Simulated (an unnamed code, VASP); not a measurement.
# SnGe2 in two plane-wave programs, part 2 of 2

One calculation is typed for both programs; each brings its own data sets. How far apart do they land? The cell is generated by rule, not measured, and may not be a known phase. The cell is taken from a series of runs on this material, whose earlier steps may have relaxed, scaled, displaced or heated it; both programs get it as it stands.

VASP 6.6.1 and the unnamed code.

So far. Step 2 (unnamed code: single point, PBEsol, pair 1): The run ends at a pressure of -0.34 GPa, with forces up to 0.75 eV/Å. Step 3 (VASP: single point, PBEsol, pair 1): The run ends at a pressure of -0.44 GPa, with forces up to 0.75 eV/Å.

### 5. VASP: single point, PBEsol, pair 2

Level of this step: PBEsol; plane waves and PAW (Sn_d, Ge_d); invented cell (VASP).

With cell and atoms fixed, the geometry can't cause a difference; cores, projectors, grids and the points listed under the comparison can.

The input, INCAR:

```
SYSTEM = SnGe2
PREC = Accurate
ENCUT = 500
EDIFF = 1E-06
NELM = 120
ISMEAR = 1
SIGMA = 0.2
LREAL = .FALSE.
ALGO = Normal
GGA = PS
NBANDS = 104
LORBIT = 11
LWAVE = .FALSE.
LCHARG = .FALSE.
ISIF = 2
LASPH = .TRUE.
GGA_COMPAT = .FALSE.
KPAR = 2
```

The input, POSCAR:

```
SnGe2
1.0
    5.9457589544      0.0000000000      0.0000000000
    0.0000000000      5.9457589544      0.0000000000
    0.0000000000      0.0000000000     11.8915179088
Sn Ge
4 8
Direct
    0.0000000000      0.0000000000      0.0000000000
    0.0000000000      0.0000000000      0.5000000000
    0.5000000000      0.5000000000      0.2500000000
    0.5000000000      0.5000000000      0.7500000000
    0.2880563981      0.2119436019      0.1250000000
    0.2119436019      0.2880563981      0.6250000000
    0.7119436019      0.7880563981      0.1250000000
    0.7880563981      0.7119436019      0.6250000000
    0.7119436019      0.2119436019      0.3750000000
    0.7880563981      0.2880563981      0.8750000000
    0.2880563981      0.7880563981      0.3750000000
    0.2119436019      0.7119436019      0.8750000000
```

The input, KPOINTS:

```
Automatic mesh
0
Gamma
6 6 4
0 0 0
```

Potentials, in the order of the species: Sn_d and Ge_d (PBE family, release 64).

Launch:

```
$ mpirun -np 2 vasp_std
```

Numbers of over 12 decimals in the logs are rounded to 6 here.

Output:

```text
[banner, memory and clock lines left out]
running    2 mpi-ranks, on    1 nodes
[...]
[... a notice as in an earlier step ...]

 LDA part: xc-table for (Slater+PW92), standard interpolation
 POSCAR, INCAR and KPOINTS ok, starting setup
[...]
entering main loop
       N       E                     dE             d eps       ncg     rms          rms(c)
DAV:   1     0.218663125031E+04    0.21866E+04   -0.75236E+04  7792   0.333E+03
DAV:   2     0.488003966325E+03   -0.16986E+04   -0.16291E+04  6240   0.103E+03
DAV:   3     0.123618518294E+02   -0.47564E+03   -0.46188E+03  6432   0.284E+02
DAV:   4    -0.419319329786E+02   -0.54294E+02   -0.52583E+02  7144   0.105E+02
[...]
DAV:  11    -0.439428549795E+02   -0.14050E-04   -0.81711E-05  7048   0.543E-02    0.109E-02
DAV:  12    -0.439428600906E+02   -0.51112E-05   -0.10297E-05  5888   0.168E-02    0.411E-03
DAV:  13    -0.439428608129E+02   -0.72228E-06   -0.16236E-06  4616   0.622E-03
   1 F= -.43942861E+02 E0= -.43941284E+02  d E =-.473150E-02
```

OUTCAR, selected parts (step 5):

```text
  Total       -3.0863970     -3.0863970     -0.8722293      0.0000000     -0.0000000      0.0000000
  in kB      -11.7627936    -11.7627936     -3.3242170      0.0000000     -0.0000000      0.0000000
  external PRESSURE =      -8.9499347 kB  Pullay stress =       0.0000000 kB

 POSITION                                       TOTAL-FORCE (eV/Angst)
 -----------------------------------------------------------------------------------
      0.00000      0.00000      0.00000        -0.000000     -0.000000      0.000000
      0.00000      0.00000      5.94576        -0.000000     -0.000000      0.000000
      2.97288      2.97288      2.97288        -0.000000     -0.000000      0.000000
      2.97288      2.97288      8.91864        -0.000000     -0.000000      0.000000
      1.71271      1.26017      1.48644         0.726079     -0.767448      0.065604
      1.26017      1.71271      7.43220        -0.767448      0.726079      0.065604
      4.23305      4.68559      1.48644        -0.726079      0.767448      0.065604
      4.68559      4.23305      7.43220         0.767448     -0.726079      0.065604
      4.23305      1.26017      4.45932        -0.726079     -0.767448     -0.065604
      4.68559      1.71271     10.40508         0.767448      0.726079     -0.065604
      1.71271      4.68559      4.45932         0.726079      0.767448     -0.065604
      1.26017      4.23305     10.40508        -0.767448     -0.726079     -0.065604
 -----------------------------------------------------------------------------------
    total drift:                                0.000000      0.000000      0.000000

  FREE ENERGIE OF THE ION-ELECTRON SYSTEM (eV)
  ---------------------------------------------------
  free  energy   TOTEN  =       -43.9428608129 eV

  energy  without entropy=      -43.9381293081  energy(sigma->0) =      -43.94128364

[... 2 parts as in an earlier step ...]

[... 1 further part left out ...]
[key lines of the parts left out:]
E-fermi :   2.7428
```

The run ends at a pressure of -0.89 GPa, with forces up to 1.1 eV/Å.

### 6. The unnamed code: single point, PBEsol, pair 2

The same cell, functional, mesh and smearing now go to the unnamed code, which takes its cutoff from its data sets.

The cell is taken from a series of runs on this material, whose earlier steps may have relaxed, scaled, displaced or heated it; both programs get it as it stands.

The input, input.yaml:

```yaml
crystal:
  lattice:
    - [5.9457589544, 0.0, 0.0]
    - [0.0, 5.9457589544, 0.0]
    - [0.0, 0.0, 11.8915179088]
  atoms:
    - { symbol: Sn, position: [0.0, 0.0, 0.0] }
    - { symbol: Sn, position: [0.0, 0.0, 0.5] }
    - { symbol: Sn, position: [0.5, 0.5, 0.25] }
    - { symbol: Sn, position: [0.5, 0.5, 0.75] }
    - { symbol: Ge, position: [0.2880563981, 0.2119436019, 0.125] }
    - { symbol: Ge, position: [0.2119436019, 0.2880563981, 0.625] }
    - { symbol: Ge, position: [0.7119436019, 0.7880563981, 0.125] }
    - { symbol: Ge, position: [0.7880563981, 0.7119436019, 0.625] }
    - { symbol: Ge, position: [0.7119436019, 0.2119436019, 0.375] }
    - { symbol: Ge, position: [0.7880563981, 0.2880563981, 0.875] }
    - { symbol: Ge, position: [0.2880563981, 0.7880563981, 0.375] }
    - { symbol: Ge, position: [0.2119436019, 0.7119436019, 0.875] }
kpoints:
  mp_grid: { grid: [6, 6, 4] }
hamiltonian:
  xc: pbesol
scf:
  occupations: { method: methfessel_paxton, width: 0.2 }
output:
  forces: true
  stress: true
  eigenvalues: true
```

Launch:

```
$ dft run input.yaml --threads 8 --pin off --max-ram 14336MiB --backend cpu --events-out ev --progress --plain --runs-dir out
```

Output:

```text
[...]
Crystal: 12 atoms, lattice volume = 420.390 Å³
Basis set: ecut = 420 eV, 8183 PW (Γ), exchange–correlation on 80×80×160 points (8 copies of the dense FFT grid, shifted against one another)
Bands: 101, of which v1, the nominal top of the filled ones, is band 84 counted from 1 (83 counted from 0)
Symmetry: 8 space group operations
[...]
k-point 0: bands = [... 80 lower, 4.3710, 4.3748, 4.5086, 5.0049, 5.2019, 5.2019, 5.3603, 5.3603, ... 13 higher]
  k-point 1: bands = [... 80 lower, 3.9483, 4.5190, 4.7269, 5.0124, 5.0124, 5.0224, 5.6372, 5.6372, ... 13 higher]
  k-point 2: bands = [... 80 lower, 4.0998, 4.0998, 4.9224, 4.9224, 5.0411, 5.0411, 5.7433, 5.7433, ... 13 higher]
  k-point 29: bands = [... 80 lower, 4.2100, 4.2100, 5.3951, 5.3951, 5.7103, 5.7103, 5.7941, 5.7941, ... 13 higher]
[key lines of the parts left out:]
SCF converged after 7 iterations
Free energy (F): -57814.507998 eV
Fermi energy:    5.004620 eV
P = ⅓ Tr σ = -0.7905 GPa (-7.905 kbar)
```

It took 26 s on 8 threads of Arm Neoverse N1, shared host; peak memory 2.2 GiB.

The run ends at a pressure of -0.79 GPa, with forces up to 1.1 eV/Å.

### 7. Comparison

Compared:

| quantity | unnamed code | VASP | difference |
| --- | --- | --- | --- |
| pressure (GPa) | -0.79 | -0.89 | +0.10 |

Forces on 7 of the 12 atoms, those with the largest forces and the largest differences (eV/Å; atoms numbered as in POSCAR):

| atom | unnamed code x, y, z | VASP x, y, z |
| --- | --- | --- |
| Ge5 | 0.726, -0.768, 0.066 | 0.726, -0.767, 0.066 |
| Ge6 | -0.768, 0.726, 0.066 | -0.767, 0.726, 0.066 |
| Ge7 | -0.726, 0.768, 0.066 | -0.726, 0.767, 0.066 |
| Ge9 | -0.726, -0.768, -0.066 | -0.726, -0.767, -0.066 |
| Ge10 | 0.768, 0.726, -0.066 | 0.767, 0.726, -0.066 |
| Ge11 | 0.726, 0.768, -0.066 | 0.726, 0.767, -0.066 |
| Ge12 | -0.768, -0.726, -0.066 | -0.767, -0.726, -0.066 |

The forces differ by 0.1 meV/Å r.m.s., which is 0.0 % of the r.m.s. force of 0.499 eV/Å (both taken over all components).

### 8. VASP: single point, PBEsol, pair 3

With cell and atoms fixed, the geometry can't cause a difference; cores, projectors, grids and the points listed under the comparison can.

INCAR is that of step 5.

The input, POSCAR:

```
SnGe2
1.0
    5.9457589544      0.0000000000      0.0000000000
    0.0000000000      5.9457589544      0.0000000000
    0.0000000000      0.0000000000     11.8915179088
Sn Ge
4 8
Direct
    0.0000000000      0.0000000000      0.0000000000
    0.0000000000      0.0000000000      0.5000000000
    0.5000000000      0.5000000000      0.2500000000
    0.5000000000      0.5000000000      0.7500000000
    0.3035168099      0.1964831901      0.1250000000
    0.1964831901      0.3035168099      0.6250000000
    0.6964831901      0.8035168099      0.1250000000
    0.8035168099      0.6964831901      0.6250000000
    0.6964831901      0.1964831901      0.3750000000
    0.8035168099      0.3035168099      0.8750000000
    0.3035168099      0.8035168099      0.3750000000
    0.1964831901      0.6964831901      0.8750000000
```

KPOINTS is that of step 5.

Launch:

```
$ mpirun -np 2 vasp_std
```

Output:

```text
[... set-up lines as in an earlier step ...]
 entering main loop
       N       E                     dE             d eps       ncg     rms          rms(c)
DAV:   1     0.218915657384E+04    0.21892E+04   -0.75436E+04  7784   0.332E+03
DAV:   2     0.488233291331E+03   -0.17009E+04   -0.16304E+04  6240   0.104E+03
DAV:   3     0.111915466606E+02   -0.47704E+03   -0.46307E+03  6440   0.284E+02
DAV:   4    -0.432227676564E+02   -0.54414E+02   -0.52892E+02  7216   0.105E+02
[...]
DAV:  12    -0.452069253560E+02   -0.17438E-04   -0.22873E-05  6400   0.226E-02    0.512E-03
DAV:  13    -0.452069274147E+02   -0.20588E-05   -0.34328E-06  5248   0.919E-03    0.197E-03
DAV:  14    -0.452069276016E+02   -0.18690E-06   -0.10963E-06  4552   0.524E-03
   1 F= -.45206928E+02 E0= -.45204368E+02  d E =-.767817E-02
```

Parts of OUTCAR (step 8):

```text
  Total       -5.1988365     -5.1988365     -3.1210070      0.0000000      0.0000000      0.0000000
  in kB      -19.8136666    -19.8136666    -11.8946985      0.0000000      0.0000000      0.0000000
  external PRESSURE =     -17.1740106 kB  Pullay stress =       0.0000000 kB

 POSITION                                       TOTAL-FORCE (eV/Angst)
 -----------------------------------------------------------------------------------
      0.00000      0.00000      0.00000        -0.000000     -0.000000      0.000000
      0.00000      0.00000      5.94576        -0.000000     -0.000000      0.000000
      2.97288      2.97288      2.97288        -0.000000     -0.000000      0.000000
      2.97288      2.97288      8.91864        -0.000000     -0.000000      0.000000
      1.80464      1.16824      1.48644         0.891639     -1.010895      0.160348
      1.16824      1.80464      7.43220        -1.010895      0.891639      0.160348
      4.14112      4.77752      1.48644        -0.891639      1.010895      0.160348
      4.77752      4.14112      7.43220         1.010895     -0.891639      0.160348
      4.14112      1.16824      4.45932        -0.891639     -1.010895     -0.160348
      4.77752      1.80464     10.40508         1.010895      0.891639     -0.160348
      1.80464      4.77752      4.45932         0.891639      1.010895     -0.160348
      1.16824      4.14112     10.40508        -1.010895     -0.891639     -0.160348
 -----------------------------------------------------------------------------------
    total drift:                                0.000000      0.000000     -0.000000

  FREE ENERGIE OF THE ION-ELECTRON SYSTEM (eV)
  ---------------------------------------------------
  free  energy   TOTEN  =       -45.2069276016 eV

  energy  without entropy=      -45.1992494343  energy(sigma->0) =      -45.20436821

[... 2 parts as in an earlier step ...]

[... 1 further part left out ...]
[key lines of the parts left out:]
E-fermi :   2.7159
```

The run ends at a pressure of -1.72 GPa, with forces up to 1.4 eV/Å.

### 9. The unnamed code: single point, PBEsol, pair 3

The same cell, functional, mesh and smearing now go to the unnamed code, which takes its cutoff from its data sets.

The cell is taken from a series of runs on this material, whose earlier steps may have relaxed, scaled, displaced or heated it; both programs get it as it stands.

The input, input.yaml:

```yaml
crystal:
  lattice:
    - [5.9457589544, 0.0, 0.0]
    - [0.0, 5.9457589544, 0.0]
    - [0.0, 0.0, 11.8915179088]
  atoms:
    - { symbol: Sn, position: [0.0, 0.0, 0.0] }
    - { symbol: Sn, position: [0.0, 0.0, 0.5] }
    - { symbol: Sn, position: [0.5, 0.5, 0.25] }
    - { symbol: Sn, position: [0.5, 0.5, 0.75] }
    - { symbol: Ge, position: [0.3035168099, 0.1964831901, 0.125] }
    - { symbol: Ge, position: [0.1964831901, 0.3035168099, 0.625] }
    - { symbol: Ge, position: [0.6964831901, 0.8035168099, 0.125] }
    - { symbol: Ge, position: [0.8035168099, 0.6964831901, 0.625] }
    - { symbol: Ge, position: [0.6964831901, 0.1964831901, 0.375] }
    - { symbol: Ge, position: [0.8035168099, 0.3035168099, 0.875] }
    - { symbol: Ge, position: [0.3035168099, 0.8035168099, 0.375] }
    - { symbol: Ge, position: [0.1964831901, 0.6964831901, 0.875] }
kpoints:
  mp_grid: { grid: [6, 6, 4] }
hamiltonian:
  xc: pbesol
scf:
  occupations: { method: methfessel_paxton, width: 0.2 }
output:
  forces: true
  stress: true
  eigenvalues: true
```

Launch:

```
$ dft run input.yaml --threads 8 --pin off --max-ram 14336MiB --backend cpu --events-out ev --progress --plain --runs-dir out
```

Output:

```text
[...]
Crystal: 12 atoms, lattice volume = 420.390 Å³
Basis set: ecut = 420 eV, 8183 PW (Γ), exchange–correlation on 80×80×160 points (8 copies of the dense FFT grid, shifted against one another)
Bands: 101, of which v1, the nominal top of the filled ones, is band 84 counted from 1 (83 counted from 0)
Symmetry: 8 space group operations
[...]
k-point 0: bands = [... 80 lower, 4.2811, 4.3684, 4.7349, 4.7716, 4.9831, 4.9831, 5.4586, 5.4586, ... 13 higher]
  k-point 1: bands = [... 80 lower, 3.9027, 4.3260, 4.8694, 4.8694, 4.9083, 5.0162, 5.7020, 5.7020, ... 13 higher]
  k-point 2: bands = [... 80 lower, 3.9605, 3.9605, 4.7959, 4.7959, 5.1636, 5.1636, 6.0340, 6.0340, ... 13 higher]
  k-point 29: bands = [... 80 lower, 4.1775, 4.1775, 5.4483, 5.4483, 5.6511, 5.6511, 5.7510, 5.7510, ... 13 higher]
[key lines of the parts left out:]
SCF converged after 7 iterations
Free energy (F): -57815.772978 eV
Fermi energy:    4.977784 eV
P = ⅓ Tr σ = -1.6467 GPa (-16.467 kbar)
```

Wall time 26 s (8 threads of Arm Neoverse N1, shared host); peak memory 2.2 GiB.

The run ends at a pressure of -1.65 GPa, with forces up to 1.4 eV/Å.

### 10. Differences

Both answers:

| quantity | unnamed code | VASP | difference |
| --- | --- | --- | --- |
| pressure (GPa) | -1.65 | -1.72 | +0.07 |

Forces on 7 of the 12 atoms, those with the largest forces and the largest differences (eV/Å; atoms numbered as in POSCAR):

| atom | unnamed code x, y, z | VASP x, y, z |
| --- | --- | --- |
| Ge6 | -1.011, 0.892, 0.160 | -1.011, 0.892, 0.160 |
| Ge7 | -0.892, 1.011, 0.160 | -0.892, 1.011, 0.160 |
| Ge8 | 1.011, -0.892, 0.160 | 1.011, -0.892, 0.160 |
| Ge9 | -0.892, -1.011, -0.160 | -0.892, -1.011, -0.160 |
| Ge10 | 1.011, 0.892, -0.160 | 1.011, 0.892, -0.160 |
| Ge11 | 0.892, 1.011, -0.160 | 0.892, 1.011, -0.160 |
| Ge12 | -1.011, -0.892, -0.160 | -1.011, -0.892, -0.160 |

The forces differ by 0.3 meV/Å r.m.s., which is 0.0 % of the r.m.s. force of 0.640 eV/Å (both taken over all components).

### 11. Results

- r.m.s. force difference (single point, PBEsol, pair 1): 0.067 % of the r.m.s. force
- difference in pressure (single point, PBEsol, pair 2): 0.10 GPa
- r.m.s. force difference (single point, PBEsol, pair 3): 0.044 % of the r.m.s. force

**Reading.** The difference in pressure is 0.10 GPa (single point, PBEsol, pair 2), within the 1 GPa picked in this series as the mark of a large difference. 1 further pair of this series is not shown here. Such differences can come from data sets, numerical settings and the points named under the comparisons, not from the functional's error against experiment.

[Lines on the potential files, build, host, timing and source positions are cut from VASP's logs without a mark.]

[Logs are printed without paths, hosts, clocks, repeated set-up lines and the standing remarks that a program may print on its own settings, such as how far it seeks lower states.]

[Hosts, paths, dates, database ids (printed as entryN), source tags and the programs' standing remarks are cut or masked in the printed files.]

[VASP runs that did not converge can be left out without a line of their own.]
